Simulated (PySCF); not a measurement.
C$_{3}$H$_{10}$BNOS (SMILES COB(S)N(C)C), singlet, at a GFN2-xTB geometry, with bond 14-12 at 2.4 times its length; PySCF with CASSCF(6,6)/STO-3G.

Input for PySCF:
```python
from pyscf import gto, scf, mcscf
import numpy

mol = gto.M(
    atom='''
B     0.152531    0.282863   -0.119485
N    -0.484726   -0.762350    0.569966
C    -1.341578   -0.534707    1.717378
C    -0.396101   -2.177562    0.273795
H    -2.336609   -0.948295    1.527507
H    -0.925972   -1.022786    2.604257
H    -1.436778    0.528572    1.916672
H    -0.129514   -2.724567    1.183741
H    -1.360710   -2.558039   -0.081024
H     0.360254   -2.375862   -0.476207
O     0.886257    0.283532   -1.259196
C     1.152434   -0.730335   -2.191167
H     0.244194   -1.270314   -2.471516
H     2.137765    0.439235   -4.320488
H     1.895795   -1.434919   -1.804921
S     0.027140    1.987895    0.559948
H     0.743951    2.552404   -0.398097
''',
    basis='sto-3g',
    charge=0,
    spin=0,
    verbose=4,
)

mf = scf.RHF(mol)
mf.kernel()
mc = mcscf.CASSCF(mf, 6, 6)
mc.fix_spin_(ss=0.0)
mc.kernel()
occ = numpy.linalg.eigvalsh(mc.fcisolver.make_rdm1(mc.ci, mc.ncas, mc.nelecas))[::-1]
ss = mc.fcisolver.spin_square(mc.ci, mc.ncas, mc.nelecas)[0]
print('natural occupations', occ.round(4), ' <S^2>', round(ss, 4))
```

Problem. What does PySCF print? Leave out banner, timings and long lists.

Solution. 
```
PySCF version 2.14.0

[INPUT] verbose = 4
[INPUT] num. atoms = 17
[INPUT] num. electrons = 64
[INPUT] charge = 0
[INPUT] spin (= nelec alpha-beta = 2S) = 0
[INPUT] symmetry False subgroup None
[INPUT] Mole.unit = angstrom
[INPUT] Symbol           X                Y                Z      unit          X                Y                Z       unit  Magmom
[...]
nuclear repulsion = 370.52273011578
number of shells = 33
number of NR pGTOs = 147
number of NR cGTOs = 49
basis = sto-3g
ecp = {}

******** <class 'pyscf.scf.hf.RHF'> ********
method = RHF
initial guess = minao
damping factor = 0
level_shift factor = 0
DIIS = <class 'pyscf.scf.diis.CDIIS'>
diis_start_cycle = 1
diis_space = 8
diis_damp = 0
SCF conv_tol = 1e-09
SCF conv_tol_grad = None
SCF max_cycles = 50
direct_scf = True
direct_scf_tol = 1e-13
Set gradient conv threshold to 3.16228e-05
Initial guess from minao.
init E= -663.993368004507
[...]
cycle= 1 E= -662.770910996048  delta_E= 1.22  |g|= 0.592  |ddm|=    5
[...]
cycle= 2 E= -662.845800149447  delta_E= -0.0749  |g|= 0.437  |ddm|= 1.66
[...]
cycle= 3 E= -662.931575566265  delta_E= -0.0858  |g|= 0.131  |ddm|= 1.02
[...]
cycle= 4 E= -662.940319319363  delta_E= -0.00874  |g|= 0.026  |ddm|= 0.276
[...]
cycle= 5 E= -662.940650564951  delta_E= -0.000331  |g|= 0.00415  |ddm|= 0.0533
[...]
cycle= 6 E= -662.940660312544  delta_E= -9.75e-06  |g|= 0.00138  |ddm|= 0.0085
[...]
cycle= 7 E= -662.940661712077  delta_E= -1.4e-06  |g|= 0.000423  |ddm|= 0.00335
[...]
cycle= 8 E= -662.940661867832  delta_E= -1.56e-07  |g|= 7.88e-05  |ddm|= 0.00136
[...]
cycle= 9 E= -662.940661874685  delta_E= -6.85e-09  |g|= 2.33e-05  |ddm|= 0.000289
[...]
cycle= 10 E= -662.940661875232  delta_E= -5.47e-10  |g|= 7.63e-06  |ddm|= 7.91e-05
[...]
Extra cycle  E= -662.940661875265  delta_E= -3.3e-11  |g|= 4.9e-06  |ddm|= 2.05e-05
converged SCF energy = -662.940661875265

******** <class 'pyscf.mcscf.mc1step.CASSCF'> ********
CAS (3e+3e, 6o), ncore = 29, nvir = 14
max_cycle_macro = 50
max_cycle_micro = 4
conv_tol = 1e-07
conv_tol_grad = None
orbital rotation max_stepsize = 0.02
orbital rotation threshold for CI restart = 0.01
augmented hessian ah_max_cycle = 30
augmented hessian ah_conv_tol = 1e-12
augmented hessian ah_linear dependence = 1e-14
augmented hessian ah_level shift = 1e-08
augmented hessian ah_start_tol = 2.5
augmented hessian ah_start_cycle = 3
augmented hessian ah_grad_trust_region = 3
kf_trust_region = 3
kf_interval = 4
ci_response_space = 4
ci_grad_trust_region = 3
with_dep4 0
natorb = False
canonicalization = True
sorting_mo_energy = False
ao2mo_level = 2
internal_rotation = False
******** <class 'pyscf.fci.addons.SpinPenaltyFCISolver'> ********
max. cycles = 50
conv_tol = 1e-08
davidson only = True
linear dependence = 1e-12
level shift = 0.001
max iter space = 12
nroots = 1
pspace_size = 400
spin = None
CASCI E = -663.111868810957  S^2 = 0.0000000
Set conv_tol_grad to 0.000316228
macro iter   1 ( 21 JK    4 micro), CASSCF E = -663.125143251645  dE = -1.32744407e-02  S^2 = 0.0000000
               |grad[o]|=0.0821  |grad[c]|=0.0409  |ddm|=0.0324  |maxRot[o]|=0.199
macro iter   2 ( 21 JK    4 micro), CASSCF E = -663.126692407471  dE = -1.54915583e-03  S^2 = 0.0000000
               |grad[o]|=0.0261  |grad[c]|=0.0265  |ddm|=0.00776  |maxRot[o]|=0.179
macro iter   3 ( 21 JK    4 micro), CASSCF E = -663.128016309991  dE = -1.32390252e-03  S^2 = 0.0000000
               |grad[o]|=0.0156  |grad[c]|=0.0268  |ddm|=0.00837  |maxRot[o]|=0.269
macro iter   4 ( 21 JK    4 micro), CASSCF E = -663.128994504699  dE = -9.78194708e-04  S^2 = 0.0000000
               |grad[o]|=0.0107  |grad[c]|=0.0069  |ddm|=0.0275  |maxRot[o]|=0.246
macro iter   5 ( 21 JK    4 micro), CASSCF E = -663.130956860614  dE = -1.96235592e-03  S^2 = 0.0000000
               |grad[o]|=0.0109  |grad[c]|=0.0736  |ddm|=0.0279  |maxRot[o]|=0.246
macro iter   6 ( 21 JK    4 micro), CASSCF E = -663.136034797185  dE = -5.07793657e-03  S^2 = 0.0000000
[...]
               |grad[o]|=0.00057  |grad[c]|=0.00161  |ddm|=0.00025  |maxRot[o]|=0.00207
macro iter  33 (  7 JK    2 micro), CASSCF E = -663.140604007439  dE = -2.44848950e-05  S^2 = 0.0000000
               |grad[o]|=0.000372  |grad[c]|=0.00339  |ddm|=0.000468  |maxRot[o]|=0.0325
macro iter  34 ( 14 JK    4 micro), CASSCF E = -663.140536608512  dE =  6.73989271e-05  S^2 = 0.0000000
               |grad[o]|=0.000372  |grad[c]|=0.0164  |ddm|=0.00579  |maxRot[o]|=0.0598
macro iter  35 ( 21 JK    4 micro), CASSCF E = -663.140551994316  dE = -1.53858040e-05  S^2 = 0.0000000
               |grad[o]|=0.00086  |grad[c]|=0.00157  |ddm|=0.000266  |maxRot[o]|=0.00789
macro iter  36 (  7 JK    2 micro), CASSCF E = -663.140581797111  dE = -2.98027951e-05  S^2 = 0.0000000
               |grad[o]|=0.000501  |grad[c]|=0.00319  |ddm|=0.000427  |maxRot[o]|=0.0316
macro iter  37 (  7 JK    2 micro), CASSCF E = -663.140612831671  dE = -3.10345597e-05  S^2 = 0.0000000
               |grad[o]|=0.000425  |grad[c]|=0.00696  |ddm|=0.000848  |maxRot[o]|=0.047
macro iter  38 ( 12 JK    4 micro), CASSCF E = -663.140538498552  dE =  7.43331188e-05  S^2 = 0.0000000
               |grad[o]|=0.000717  |grad[c]|=0.0215  |ddm|=0.00672  |maxRot[o]|=0.0687
macro iter  39 ( 21 JK    4 micro), CASSCF E = -663.140558295401  dE = -1.97968487e-05  S^2 = 0.0000000
               |grad[o]|=0.00106  |grad[c]|=0.00207  |ddm|=0.000323  |maxRot[o]|=0.00825
macro iter  40 (  7 JK    2 micro), CASSCF E = -663.140591085536  dE = -3.27901347e-05  S^2 = 0.0000000
               |grad[o]|=0.000618  |grad[c]|=0.00392  |ddm|=0.000531  |maxRot[o]|=0.0347
macro iter  41 (  6 JK    2 micro), CASSCF E = -663.140613636036  dE = -2.25505000e-05  S^2 = 0.0000000
               |grad[o]|=0.000464  |grad[c]|=0.00404  |ddm|=0.000572  |maxRot[o]|=0.0352
macro iter  42 (  8 JK    3 micro), CASSCF E = -663.140599048695  dE =  1.45873407e-05  S^2 = 0.0000000
               |grad[o]|=0.000595  |grad[c]|=0.00271  |ddm|=0.00129  |maxRot[o]|=0.0254
macro iter  43 ( 21 JK    4 micro), CASSCF E = -663.140600521285  dE = -1.47259027e-06  S^2 = 0.0000000
               |grad[o]|=0.000527  |grad[c]|=0.00216  |ddm|=0.00026  |maxRot[o]|=0.00203
macro iter  44 (  6 JK    2 micro), CASSCF E = -663.140614144636  dE = -1.36233505e-05  S^2 = 0.0000000
               |grad[o]|=0.000278  |grad[c]|=0.00213  |ddm|=0.000413  |maxRot[o]|=0.0251
macro iter  45 ( 14 JK    4 micro), CASSCF E = -663.140564081362  dE =  5.00632739e-05  S^2 = 0.0000000
               |grad[o]|=0.000305  |grad[c]|=0.00195  |ddm|=0.00114  |maxRot[o]|=0.0647
macro iter  46 ( 21 JK    4 micro), CASSCF E = -663.140568866315  dE = -4.78495315e-06  S^2 = 0.0000000
               |grad[o]|=0.000765  |grad[c]|=0.00157  |ddm|=0.000217  |maxRot[o]|=0.00323
macro iter  47 (  7 JK    2 micro), CASSCF E = -663.140595990683  dE = -2.71243682e-05  S^2 = 0.0000000
               |grad[o]|=0.000438  |grad[c]|=0.00334  |ddm|=0.000461  |maxRot[o]|=0.0322
macro iter  48 (  6 JK    2 micro), CASSCF E = -663.140614555198  dE = -1.85645148e-05  S^2 = 0.0000000
               |grad[o]|=0.000351  |grad[c]|=0.00362  |ddm|=0.000534  |maxRot[o]|=0.0339
macro iter  49 ( 12 JK    4 micro), CASSCF E = -663.140552708910  dE =  6.18462881e-05  S^2 = 0.0000000
               |grad[o]|=0.000555  |grad[c]|=0.0216  |ddm|=0.00705  |maxRot[o]|=0.0681
macro iter  50 ( 21 JK    4 micro), CASSCF E = -663.140564134466  dE = -1.14255560e-05  S^2 = 0.0000000
               |grad[o]|=0.000965  |grad[c]|=0.00205  |ddm|=0.000285  |maxRot[o]|=0.0054
1-step CASSCF not converged,  50 macro (754 JK 168 micro) steps
CASSCF canonicalization
Density matrix diagonal elements [1.98878167 1.98948357 1.29698123 0.70442444 0.01102497 0.00930412]
CASSCF energy = -663.140564134466
CASCI E = -663.140564134466  E(CI) = -8.09128034593164  S^2 = 0.0000000
natural occupations [1.9911 1.9897 1.2956 0.7042 0.012  0.0074]  <S^2> 0.0
```

Convergence was not reached.
